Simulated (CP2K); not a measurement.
Band structure of ZrBrN (P1, 6 atoms in the cell).

```
CELL_PARAMETERS angstrom
      3.61974     0.00000     0.00000
      0.00000     4.11929     0.00000
      0.00000     0.00000     9.02239
ATOMIC_POSITIONS crystal
  Zr 0.99452 0.48775 0.09433
  Zr 0.49275 0.00589 0.89976
  Br 0.98100 0.98537 0.66943
  Br 0.50911 0.51379 0.33459
  N  0.99881 0.99624 0.03194
  N  0.52381 0.51095 0.96995
```

Method: CP2K with PBEsol, GPW, DZVP-MOLOPT-SR-GTH basis, GTH-PBE potentials (GTH_POTENTIALS).

Settings: CUTOFF = 500 Ry; REL_CUTOFF = 40 Ry; KPOINTS/SCHEME = MONKHORST-PACK 5 4 2; GAMMA_CENTERED = T; XC_FUNCTIONAL = PBE:PBESOL; Zr/BASIS_SET = DZVP-MOLOPT-SR-GTH; Zr/POTENTIAL = GTH-PBE-q12; Br/BASIS_SET = DZVP-MOLOPT-SR-GTH; Br/POTENTIAL = GTH-PBE-q7; N/BASIS_SET = DZVP-MOLOPT-SR-GTH; N/POTENTIAL = GTH-PBE-q5; METHOD = GPW; EPS_DEFAULT = 1e-11; EXTRAPOLATION = USE_GUESS.

The starting cell comes from a database of computed structures (which also holds hypothetical and non-ambient phases and stackings), without a prior relaxation at this level. Its atoms were displaced at random from the sites of space group no. 59. Values carry the incompleteness of an atom-centred basis. The potentials were made for another functional than the one used.

Predict the gap along the standard path and the places of the band edges.

The gap along the path is 1.88 eV, direct at Γ to within 0.01 eV.

Levels in eV from the top of the valence band on the SCF mesh, bands 21 to 25:
```
point     21     22     23     24    25
-----  -----  -----  -----  -----  ----
Γ      -0.94  -0.90  -0.26   0.00  1.88
X      -1.03  -0.92  -0.81  -0.42  3.45
S      -1.63  -1.43  -1.29  -1.24  2.76
Y      -1.67  -1.46  -0.97  -0.47  2.84
Z      -0.83  -0.78  -0.36  -0.04  1.88
U      -1.04  -0.92  -0.80  -0.41  3.33
R      -1.53  -1.42  -1.28  -1.15  2.77
T      -1.12  -0.98  -0.95  -0.47  2.87
```

Higher empty bands are left out: an atom-centred basis made for the valence describes them poorly.
